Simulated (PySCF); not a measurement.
Gas-phase reaction: SiS + 2 O + H₂O ⇌ S + SiO(OH)₂

Energies from PySCF (xtb for GFN2), thermal terms from the rigid-rotor harmonic-oscillator model, ideal gas at 1 bar. † marks an energy on the PBE0/def2-TZVP geometry and frequencies; other levels use their own. MP2 freezes the core. 6-31G* has spherical d functions here. Open shells (unrestricted): O (multiplicity 3, electronic degeneracy 9), S (multiplicity 3, electronic degeneracy 9); the rest are closed-shell singlets. GFN2 has no spin-polarisation term. Spin-orbit splitting is ignored; it lowers the true energy and changes the entropy of O, S. B3LYP is the form with VWN-RPA correlation. SiO(OH)₂: computed as isolated molecules; such fragments, hydroxides, amides, oligomers or adducts are transient or little studied in the gas. MP2 isn't extrapolated to the basis-set limit; its ΔH°(298 K) is -859.6 kJ in def2-SVP and -954.6 kJ in def2-TZVPP. The harmonic model lacks anharmonicity and excited electronic states, which grow with temperature; levels with a mode under 35 cm⁻¹ are left out. Internal rotation in SiO(OH)₂ is treated as a harmonic vibration of one conformer, which makes the entropy rough.

```tsv
level	ΔE electronic, kJ	ΔH°(298 K), kJ	ΔS°(298 K), J/K	ΔG°(2500 K), kJ
B3LYP/6-31G*	-858	-843	-273	-179
GFN2-xTB	-1759	-1742	-271	-1081
M06-2X/def2-TZVP†	-930	-914	-274	-248
MP2/def2-SVP†	-876	-860	-274	-193
MP2/def2-TZVPP†	-971	-955	-274	-288
PBE/def2-SVP	-909	-894	-271	-239
PBE0/def2-QZVP†	-900	-884	-274	-217
PBE0/def2-SVP†	-850	-835	-274	-168
PBE0/def2-TZVP	-896	-880	-274	-214
ωB97M-V/def2-TZVP†	-911	-895	-274	-229
ωB97X-V/def2-TZVP†	-923	-907	-274	-241
```
ΔH° is lowest at GFN2-xTB and highest at PBE0/def2-SVP†. No reference value is set beside these.
